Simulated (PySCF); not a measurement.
Gas-phase reaction: 2 GaI3 + 2 Ga2O ⇌ 6 GaI + O2

Computed with PySCF (xtb for GFN2) and rigid-rotor harmonic-oscillator thermochemistry at 1 bar. † marks an energy on the PBE0/def2-TZVP geometry and frequencies; other levels use their own. CCSD(T) freezes the core. Open shells (unrestricted): O2 (multiplicity 3); the rest are closed-shell singlets. GFN2 has no spin-polarisation term. B3LYP is the form with VWN-RPA correlation. I: scalar-relativistic def2 core potential, no spin-orbit coupling. Ga: all electrons, no relativistic terms. CCSD(T) isn't extrapolated to the basis-set limit.

| level | ΔH°(298 K), kJ |
|---|---|
| B3LYP/def2-TZVP† | 581 |
| CCSD(T)/def2-SVP† | [?] |
| GFN2-xTB | 992 |
| HF/def2-TZVP† | 558 |
| M06-2X/def2-TZVP† | [?] |
| PBE0/def2-QZVP† | [?] |
| PBE0/def2-SVP† | 626 |
| PBE0/def2-TZVP | 635 |
| r2SCAN/def2-TZVP† | 688 |
| ωB97M-V/def2-TZVP† | [?] |
| ωB97X-V/def2-TZVP† | 707 |

Question: Fill in the missing entries.

Answer: 
- CCSD(T)/def2-SVP†, ΔH°(298 K), kJ: 696
- M06-2X/def2-TZVP†, ΔH°(298 K), kJ: 720
- PBE0/def2-QZVP†, ΔH°(298 K), kJ: 639
- ωB97M-V/def2-TZVP†, ΔH°(298 K), kJ: 683
